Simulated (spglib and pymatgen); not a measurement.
EuPd structure problem

Input:

```cif
data_Eu2Pd2
_chemical_formula_sum 'Eu2 Pd2'
_space_group_name_H-M_alt 'P 1'
_space_group_IT_number 1
_cell_length_a 5.92163
_cell_length_b 5.92163
_cell_length_c 4.42350
_cell_angle_alpha 90.000
_cell_angle_beta 90.000
_cell_angle_gamma 139.819
loop_
_space_group_symop_operation_xyz
  'x, y, z'
loop_
_atom_site_label
_atom_site_type_symbol
_atom_site_fract_x
_atom_site_fract_y
_atom_site_fract_z
_atom_site_occupancy
Eu1 Eu 0.86050 0.13950 0.75000 1
Eu2 Eu 0.13950 0.86050 0.25000 1
Pd1 Pd 0.57813 0.42187 0.75000 1
Pd2 Pd 0.42187 0.57813 0.25000 1
```

Task: Find the space group, the conventional cell and the occupied Wyckoff positions.

Result: Orthorhombic, point group mmm, Pearson symbol oS8; the primitive cell holds 4 atoms. Sites, in one of the equivalent choices of origin:

Space group Cmcm (No. 63); a = 4.0682 Å, b = 11.1226 Å, c = 4.4235 Å, α = β = γ = 90.00°

```csv
atom,site,symmetry,x,y,z
Eu,4c,m2m,0.0000,0.1395,0.7500
Pd,4c,m2m,0.0000,0.5781,0.2500
```

Coordinates from mp-1018147 of the Materials Project (computed, not measured). (spglib and pymatgen; tolerance 0.01 Å.)
